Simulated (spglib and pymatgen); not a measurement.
```
CELL_PARAMETERS angstrom
      3.83336     2.21319     3.70403
     -3.83336     2.21319     3.70403
      0.00000    -4.42638     3.70403
ATOMIC_POSITIONS crystal
  Ag 0.52854 0.24725 0.98290
  Ag 0.98290 0.52854 0.24725
  Ag 0.24725 0.98290 0.52854
  P  0.02257 0.02257 0.02257
  P  0.47825 0.47825 0.47825
  O  0.88857 0.88857 0.88857
  O  0.24593 0.10113 0.86899
  O  0.86899 0.24593 0.10113
  O  0.10113 0.86899 0.24593
  O  0.64565 0.29932 0.60939
  O  0.60939 0.64565 0.29932
  O  0.29932 0.60939 0.64565
  O  0.33147 0.33147 0.33147
```

Task: Write the same structure as an XYZ file.

Result: 
```xyz
13
Lattice="3.8334 2.2132 3.7040 -3.8334 2.2132 3.7040 0.0000 -4.4264 3.7040" Properties=species:S:1:pos:R:3 pbc="T T T"
Ag     1.0783    -2.6337     6.5142
Ag     1.7417     2.2507     6.5142
Ag    -2.8200     0.3830     6.5142
P      0.0000     0.0000     0.2508
P      0.0000     0.0000     5.3144
O      0.0000     0.0000     9.8739
O      0.5551    -3.0784     4.5043
O      2.3884     2.0199     4.5043
O     -2.9435     1.0585     4.5043
O      1.3276    -0.6060     5.7574
O     -0.1390     1.4527     5.7574
O     -1.1886    -0.8467     5.7574
O      0.0000     0.0000     3.6833
```

Coordinates from mp-36383 of the Materials Project (computed, not measured). (spglib and pymatgen; tolerance 0.01 Å.)
